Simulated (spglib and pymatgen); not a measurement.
## LaWN3: one structure

A powder of LaWN$_{3}$ is trigonal.

Simulated powder pattern, Cu Kα, λ = 1.54184 Å (kinematic, ideal powder, no thermal factors, no anomalous dispersion; the 18 strongest lines at most, above 1 %, up to 2θ = 90°):

| 2θ (°) | I/Imax (%) |
|---|---|
| 21.96 | 10 |
| 31.14 | 100 |
| 31.37 | 97 |
| 44.79 | 49 |
| 50.26 | 2.5 |
| 50.58 | 2.4 |
| 55.25 | 21 |
| 55.70 | 41 |
| 55.85 | 20 |
| 64.93 | 15 |
| 65.47 | 16 |
| 73.88 | 18 |
| 74.27 | 18 |
| 81.83 | 2.4 |
| 82.82 | 8.1 |

What lattice and cell parameters give these lines?

Centring R, a = b = 5.7025 Å, c = 7.0626 Å, α = β = 90.00°, γ = 120.00°. Lines: 21.96° (1 0 -1 1), 31.14° (0 1 -1 2), 31.37° (1 1 -2 0), 44.79° (2 0 -2 2), 50.26° (1 1 -2 3), 50.58° (2 1 -3 1), 55.25° (1 0 -1 4), 55.70° (1 2 -3 2), 55.85° (3 0 -3 0), 64.93° (0 2 -2 4), 65.47° (2 2 -4 0), 73.88° (2 1 -3 4), 74.27° (3 1 -4 2), 81.83° (0006), 82.82° (0 4 -4 2). The structure behind the pattern has space group R3m, hexagonal axes (No. 160); the lines alone need not fix it.

Structure: Materials Project mp-989601, relaxed with DFT. (spglib and pymatgen; tolerance 0.01 Å.)
